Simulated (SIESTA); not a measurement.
SIESTA 5.4.2, DFT, PBE, numerical atomic orbitals DZP, PseudoDojo PBE standard norm-conserving (rewritten from UPF to PSML): K3P, long cell, atoms displaced (from the phase in space group 194, mp-7897) (P6K18), 24 atoms. Basis and mesh were picked for this test and aren't claimed converged.

```json
{
 "cell": "5.67, 5.67, 30.07 Å; 90, 90, 120°",
 "distance_to_the_nearest_atom": "3.18 to 3.38 Å",
 "task": "scf",
 "k mesh": "4×4×1",
 "PAO.BasisSize": "DZP",
 "PAO.EnergyShift": "0.01 Ry",
 "MeshCutoff": "300 Ry",
 "ElectronicTemperature": "300 K",
 "MaxSCFIterations": "200",
 "SCF.DM.Tolerance": "0.0001",
 "Diag.ParallelOverK": "true",
 "SolutionMethod": "diagon (default)",
 "Diag.Algorithm": "Divide-and-Conquer (default)",
 "SCF.H.Tolerance": "0.001 eV (default)",
 "SCF.Mixer.Variant": "stable (default)",
 "k-points": "11",
 "basis_orbitals": "240",
 "electrons": "192",
 "real_space_mesh": "54×54×320"
}
```

Settings of this run: SCF.Mixer.Method = Pulay, SCF.Mixer.Weight = 0.02, SCF.Mixer.History = 6, SCF.Mix = Hamiltonian, SCF.Mixer.Restart = 0, SCF.Mix.First = true; 2 ranks.

```tsv
iteration	FreeEng (eV)	dDmax	dHmax (eV)
1	-15819.902677	0.724222	8.164958
2	-15821.899139	0.009642	7.705171
3	-15839.502687	0.298876	1.699893
4	-15839.225927	0.021351	2.251174
5	-15834.702471	0.147817	5.629081
6	-15836.595631	0.044258	4.503408
7	-15839.149795	0.196738	2.185040
8	-15840.011343	0.068390	1.098707
9	-15840.046694	0.008765	0.512829
10	-15840.053108	0.005032	0.306257
11	-15840.057197	0.004819	0.069336
12	-15840.057445	0.001986	0.047678
13	-15840.057622	0.002326	0.028018
14	-15840.057714	0.001035	0.012365
15	-15840.057721	0.000085	0.011083
16	-15840.057752	0.000424	0.011291
17	-15840.057762	0.000116	0.011029
18	-15840.057768	0.000096	0.010166
19	-15840.057797	0.000753	0.006572
20	-15840.057803	0.000171	0.005810
21	-15840.057823	0.000880	0.002711
22	-15840.057824	0.000082	0.002517
23	-15840.057827	0.000174	0.002014
24	-15840.057827	0.000064	0.001532
25	-15840.057827	0.000099	0.001466
26	-15840.057828	0.000148	0.001700
27	-15840.057828	0.000044	0.001851
28	-15840.057828	0.000100	0.002184
29	-15840.057828	0.000050	0.001841
30	-15840.057828	0.000009	0.001700
31	-15840.057828	0.000048	0.001193
32	-15840.057828	0.000006	0.001187
33	-15840.057828	0.000035	0.000805
```

It converged after 33 SCF iterations.

**Question.** The cycle is slow. Which setting should be changed?

**Answer.** One answer among several that fit: SCF.Mixer.Weight = 0.35 (12 SCF iterations) or SCF.Mixer.Weight = 0.25 (13 SCF iterations) or SCF.Mixer.Weight = 0.15 (15 SCF iterations), all else kept. The other changes of this size gave: SCF.Mixer.Weight = 0.5 (17); SCF.Mixer.Weight = 0.01 (38). The first change moves the result by: energy equal as printed, forces (largest component) 0.095 meV/Å, pressure under 0.001 GPa. Counts are of single runs.
